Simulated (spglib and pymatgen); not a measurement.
Space group Pnma (No. 62); a = 5.636 Å, b = 7.824 Å, c = 5.499 Å, α = β = γ = 90.00°

| atom | site | symmetry | x | y | z |
|---|---|---|---|---|---|
| Pr | 4c | .m. | 0.0506 | 0.2500 | 0.9884 |
| Fe | 4b | -1 | 0.0000 | 0.0000 | 0.5000 |
| O | 8d | 1 | 0.2066 | 0.5458 | 0.2068 |
| O | 4c | .m. | 0.4782 | 0.2500 | 0.0858 |

Question: List the spots of the zero-order Laue zone for the beam along [011].

Answer: one of each Friedel pair, out to 0.76 1/Å (kinematic intensities, thin crystal, no double diffraction; above 0.5 % of the strongest):

```tsv
hkl	g (1/Å)	d (Å)	I (%)
0 1 -1	0.222	4.499	0.9
1 1 -1	0.284	3.516	9.5
1 -1 1	0.284	3.516	9.5
200	0.355	2.818	100
2 1 -1	0.419	2.388	1.1
2 -1 1	0.419	2.388	1.1
0 2 -2	0.445	2.249	38
1 2 -2	0.479	2.089	1.7
1 -2 2	0.479	2.089	1.7
3 1 -1	0.577	1.733	26
3 -1 1	0.577	1.733	26
0 3 -3	0.667	1.500	1.2
400	0.710	1.409	29
2 3 -3	0.755	1.324	0.9
2 -3 3	0.755	1.324	0.9
```

Coordinates from mp-22341 of the Materials Project (computed, not measured). By spglib and pymatgen, symprec 0.01 Å.
